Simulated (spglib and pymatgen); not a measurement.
Space group P6₃/mmc (No. 194); a = b = 6.987 Å, c = 12.614 Å, α = β = 90.00°, γ = 120.00°

```
atom  site  symmetry       x       y       z
----  ----  --------  ------  ------  ------
Nb      2b      -6m2  0.0000  0.0000  0.2500
Nb      6h       mm2  0.5096  0.0193  0.2500
Ni      2a      -3m.  0.0000  0.0000  0.0000
Se      4f       3m.  0.6667  0.3333  0.1122
Se     12k       .m.  0.1678  0.3356  0.1194
```

In the conventional cell, repeated periodically, the Ni atom at (0.0000, 0.0000, 0.0000) of the first cell is replaced by Sc; no atom relaxes.

Problem. Which space group has the crystal after this change?

Solution. Trigonal, point group -3m (order 12, from 24), Pearson symbol hP26. (No energy is implied.) Sites in one of the equivalent settings:

Space group P-3m1 (No. 164); a = b = 6.987 Å, c = 12.614 Å, α = β = 90.00°, γ = 120.00°

```
atom  site  symmetry       x       y       z
----  ----  --------  ------  ------  ------
Nb      2c       3m.  0.0000  0.0000  0.2500
Nb      6i       .m.  0.5096  0.0193  0.2500
Sc      1a      -3m.  0.0000  0.0000  0.0000
Ni      1b      -3m.  0.0000  0.0000  0.5000
Se      2d       3m.  0.6667  0.3333  0.3878
Se      2d       3m.  0.6667  0.3333  0.1122
Se      6i       .m.  0.1678  0.3356  0.1194
Se      6i       .m.  0.1678  0.3356  0.3806
```

Coordinates from mp-1193543 of the Materials Project (computed, not measured). Analysis: spglib and pymatgen, 0.01 Å.
